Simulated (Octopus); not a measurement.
## Sb₅⁺, xTB-optimised from a random start: electronic structure card

```xyz
5

Sb    -1.2224     0.3465     1.5193
Sb     1.2102     0.8051     2.3287
Sb    -1.2229     0.3470    -1.5190
Sb     1.2094     0.8060    -2.3292
Sb     1.1080    -0.8269    -0.0006
```
Charge +1, spin multiplicity 1.
The geometry was relaxed with LDA in Octopus (forces under 0.06 eV/Å on a finer grid). It is a stationary point with the symmetry of its GFN2-xTB start, without a frequency check. Valence-only potentials tend to shorten bonds by a few hundredths of an ångström.

Computed with Octopus (real-space grid): LDA ground state, with LDA ΔSCF and adiabatic-LDA response where listed, grid spacing 0.25 Å, spheres of 5 Å around the atoms, valence-only HGH without core correction for Sb. Spin-orbit coupling is left out.

What is the lowest empty level?

-8.64 eV.

List the occupied Kohn-Sham levels with their degeneracies.

-20.58, -19.13, -17.31, -16.41, -15.78, -11.74, -11.59, -11.47, -10.92, -10.31, -9.77, -9.50 eV.

Give the vertical singlet-triplet gap by ΔSCF.

0.61 eV.

Grid check at LDA level: a grid finer by a fifth moves the highest occupied level by 0.000 eV, a box wider by 1.5 Å moves the highest occupied level by 0.006 eV.
